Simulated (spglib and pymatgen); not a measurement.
# ErAsPd in Pnma

Space group Pnma (No. 62); a = 6.9985 Å, b = 4.0765 Å, c = 7.8823 Å, α = β = γ = 90.00°

| atom | site | symmetry | x | y | z |
|---|---|---|---|---|---|
| Er | 4c | .m. | 0.0330 | 0.2500 | 0.3080 |
| As | 4c | .m. | 0.2451 | 0.2500 | 0.6207 |
| Pd | 4c | .m. | 0.1429 | 0.2500 | 0.9367 |

In the conventional cell, repeated periodically, the Pd atom at (0.1429, 0.2500, 0.9367) of the first cell is replaced by Sc; no atom relaxes.

### Question
What space group results, and how do the sites split?

### Answer
Monoclinic, point group m (order 2, from 8), Pearson symbol mP12. (No energy is implied.) Sites in one of the equivalent settings:

Space group Pm (No. 6); a = 6.9985 Å, b = 4.0765 Å, c = 7.8823 Å, α = 90.00°, β = 90.00°, γ = 90.00°

| atom | site | symmetry | x | y | z |
|---|---|---|---|---|---|
| Er | 1a | m | 0.5330 | 0.0000 | 0.1920 |
| Er | 1b | m | 0.4670 | 0.5000 | 0.8080 |
| Er | 1b | m | 0.9670 | 0.5000 | 0.6920 |
| Er | 1a | m | 0.0330 | 0.0000 | 0.3080 |
| As | 1a | m | 0.7451 | 0.0000 | 0.8793 |
| As | 1b | m | 0.2549 | 0.5000 | 0.1207 |
| As | 1b | m | 0.7549 | 0.5000 | 0.3793 |
| As | 1a | m | 0.2451 | 0.0000 | 0.6207 |
| Pd | 1b | m | 0.3571 | 0.5000 | 0.4367 |
| Pd | 1a | m | 0.6429 | 0.0000 | 0.5633 |
| Sc | 1a | m | 0.1429 | 0.0000 | 0.9367 |
| Pd | 1b | m | 0.8571 | 0.5000 | 0.0633 |

The structure is the DFT-relaxed one (GGA, GGA+U or r2SCAN) of Materials Project entry mp-13271. Worked out with spglib and pymatgen to 0.01 Å.
